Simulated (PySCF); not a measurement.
Gas-phase reaction: SnF2 + 2 H = SnH2 + 2 F

Computed with PySCF and rigid-rotor harmonic-oscillator thermochemistry at 1 bar. † marks an energy on the PBE0/def2-TZVP geometry and frequencies; other levels use their own. Open shells (unrestricted): H (multiplicity 2), F (multiplicity 2, electronic degeneracy 6); the rest are closed-shell singlets. Spin-orbit splitting is ignored; it lowers the true energy and changes the entropy of F. B3LYP is the form with VWN-RPA correlation. Sn: scalar-relativistic def2 core potential, no spin-orbit coupling. SnH2: computed as isolated molecules; such fragments, hydroxides, amides, oligomers or adducts are transient or little studied in the gas. The harmonic model lacks anharmonicity and excited electronic states, which grow with temperature; levels with a mode under 35 cm⁻¹ are left out.

ΔH° and ΔS° at 298 K: B3LYP/def2-TZVP† 471 kJ, 39 J/K; BLYP/def2-TZVP† 512 kJ, 39 J/K; PBE/def2-TZVP† 540 kJ, 39 J/K; PBE0/def2-QZVP† 484 kJ, 39 J/K; PBE0/def2-SVP† 446 kJ, 39 J/K; PBE0/def2-TZVP 476 kJ, 39 J/K.

Q: With the heat capacities included, give log10 K (1 bar) at 1000, 1200, 1600, 1800, 2000 K from B3LYP/def2-TZVP†, BLYP/def2-TZVP†, PBE/def2-TZVP†, PBE0/def2-QZVP†, PBE0/def2-SVP†, PBE0/def2-TZVP.

A: 
```json
[
 {"T (K)": "1000", "B3LYP/def2-TZVP†": "-22.9", "BLYP/def2-TZVP†": "-25.0", "PBE/def2-TZVP†": "-26.5", "PBE0/def2-QZVP†": "-23.6", "PBE0/def2-SVP†": "-21.6", "PBE0/def2-TZVP": "-23.2"},
 {"T (K)": "1200", "B3LYP/def2-TZVP†": "-18.8", "BLYP/def2-TZVP†": "-20.6", "PBE/def2-TZVP†": "-21.9", "PBE0/def2-QZVP†": "-19.4", "PBE0/def2-SVP†": "-17.8", "PBE0/def2-TZVP": "-19.1"},
 {"T (K)": "1600", "B3LYP/def2-TZVP†": "-13.8", "BLYP/def2-TZVP†": "-15.2", "PBE/def2-TZVP†": "-16.1", "PBE0/def2-QZVP†": "-14.3", "PBE0/def2-SVP†": "-13.0", "PBE0/def2-TZVP": "-14.0"},
 {"T (K)": "1800", "B3LYP/def2-TZVP†": "-12.2", "BLYP/def2-TZVP†": "-13.3", "PBE/def2-TZVP†": "-14.2", "PBE0/def2-QZVP†": "-12.6", "PBE0/def2-SVP†": "-11.4", "PBE0/def2-TZVP": "-12.3"},
 {"T (K)": "2000", "B3LYP/def2-TZVP†": "-10.8", "BLYP/def2-TZVP†": "-11.9", "PBE/def2-TZVP†": "-12.6", "PBE0/def2-QZVP†": "-11.2", "PBE0/def2-SVP†": "-10.2", "PBE0/def2-TZVP": "-11.0"}
]
```
